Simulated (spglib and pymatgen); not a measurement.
Space group I2₁2₁2₁ (No. 24); a = 10.604 Å, b = 10.605 Å, c = 10.607 Å, α = β = γ = 90.00°

| atom | site | symmetry | x | y | z |
|---|---|---|---|---|---|
| Y | 4c | ..2 | 0.0000 | 0.2500 | 0.5325 |
| Y | 8d | 1 | 0.2500 | 0.2500 | 0.2500 |
| Y | 4a | 2.. | 0.5325 | 0.0000 | 0.2500 |
| Y | 4b | .2. | 0.2500 | 0.0325 | 0.5000 |
| Y | 4b | .2. | 0.2500 | 0.4674 | 0.0000 |
| Y | 4a | 2.. | 0.0324 | 0.0000 | 0.2500 |
| Dy | 4c | ..2 | 0.0000 | 0.2500 | 0.0326 |
| O | 8d | 1 | 0.3483 | 0.6201 | 0.1092 |
| O | 8d | 1 | 0.1201 | 0.3909 | 0.1517 |
| O | 8d | 1 | 0.3799 | 0.1091 | 0.3483 |
| O | 8d | 1 | 0.3909 | 0.3482 | 0.1201 |
| O | 8d | 1 | 0.1092 | 0.1517 | 0.3799 |
| O | 8d | 1 | 0.1514 | 0.1203 | 0.1091 |

Question: Compute the powder pattern for Fe Kα radiation (λ = 1.93735 Å).

Answer: Simulated powder pattern, Fe Kα, λ = 1.93735 Å (kinematic, ideal powder, no thermal factors, no anomalous dispersion; the 30 strongest lines at most, above 1 %, up to 2θ = 90°):

| 2θ (°) | I/Imax (%) | hkl |
|---|---|---|
| 14.84 | 3.4 | (011)+(101) |
| 21.05 | 2.1 | (020)+(200) |
| 25.86 | 14 | (112)+(211) |
| 29.94 | 2.1 | (220)+(022) |
| 33.57 | 1.1 | (031)+(013) |
| 36.89 | 100 | (222) |
| 39.97 | 2.5 | (231)+(213) |
| 42.85 | 8.6 | (004) |
| 42.86 | 19 | (400)+(040) |
| 45.60 | 6.6 | (114)+(411) |
| 48.22 | 2.1 | (420)+(240) |
| 50.73 | 5.8 | (332)+(233) |
| 53.16 | 1.1 | (242)+(422) |
| 55.51 | 9.9 | (134)+(314) |
| 60.04 | 2.3 | (512)+(251) |
| 62.22 | 27 | (404)+(044) |
| 62.23 | 14 | (440) |
| 64.36 | 2.9 | (334)+(433) |
| 68.53 | 6.1 | (116)+(611) |
| 70.58 | 1.3 | (602)+(620) |
| 72.59 | 4.7 | (514)+(154) |
| 74.57 | 8.9 | (226) |
| 74.58 | 10 | (262) |
| 74.59 | 10 | (622) |
| 76.55 | 3.3 | (136)+(316) |
| 76.56 | 3.8 | (613)+(631) |
| 78.51 | 5.2 | (444) |
| 80.46 | 2.8 | (354)+(534) |
| 84.32 | 3.4 | (336)+(172) |
| 86.24 | 1.4 | (642)+(462) |

The structure is the DFT-relaxed one (GGA, GGA+U or r2SCAN) of Materials Project entry mp-766292. Analysis: spglib and pymatgen, 0.01 Å.
